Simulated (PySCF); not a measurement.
Gas-phase reaction: Si2H5 + 4 Cl + 3 SiCl2 → 5 SiHCl2

Computed with PySCF (xtb for GFN2) and rigid-rotor harmonic-oscillator thermochemistry at 1 bar. † marks an energy on the PBE0/def2-TZVP geometry and frequencies; other levels use their own. MP2 and CCSD(T) freeze the core. 6-31G* has spherical d functions here. Open shells (unrestricted): Si2H5 (multiplicity 2), Cl (multiplicity 2, electronic degeneracy 6), SiHCl2 (multiplicity 2); the rest are closed-shell singlets. GFN2 has no spin-polarisation term. Spin-orbit splitting is ignored; it lowers the true energy and changes the entropy of Cl. B3LYP is the form with VWN-RPA correlation. Si2H5, SiHCl2: computed as isolated molecules; such fragments, hydroxides, amides, oligomers or adducts are transient or little studied in the gas. MP2 isn't extrapolated to the basis-set limit; its ΔH°(298 K) is -910.6 kJ in def2-SVP and -1026.2 kJ in def2-TZVPP. CCSD(T) isn't extrapolated to the basis-set limit; its ΔH°(298 K) is -810.6 kJ in def2-SVP and -912.9 kJ in def2-TZVPP. The harmonic model lacks anharmonicity and excited electronic states, which grow with temperature; levels with a mode under 35 cm⁻¹ are left out. Internal rotation in Si2H5 is treated as a harmonic vibration of one conformer, which makes the entropy rough.

```
level              ΔE electronic, kJ  ΔH°(298 K), kJ  ΔS°(298 K), J/K  ΔG°(2000 K), kJ
-----------------  -----------------  --------------  ---------------  ---------------
B3LYP/6-31G*                    -862            -855             -326             -185
CCSD(T)/def2-SVP†               -818            -811             -328             -136
GFN2-xTB                        -920            -913             -317             -268
HF/6-31G*                       -750            -739             -329              -59
MP2/def2-SVP†                   -918            -911             -328             -236
MP2/def2-TZVPP†                -1034           -1026             -328             -352
PBE/def2-SVP                    -974            -969             -326             -300
PBE0/def2-QZVP†                -1021           -1014             -328             -339
PBE0/def2-SVP†                  -969            -962             -328             -287
```
ΔH° is lowest at MP2/def2-TZVPP† and highest at HF/6-31G*. No reference value is set beside these.
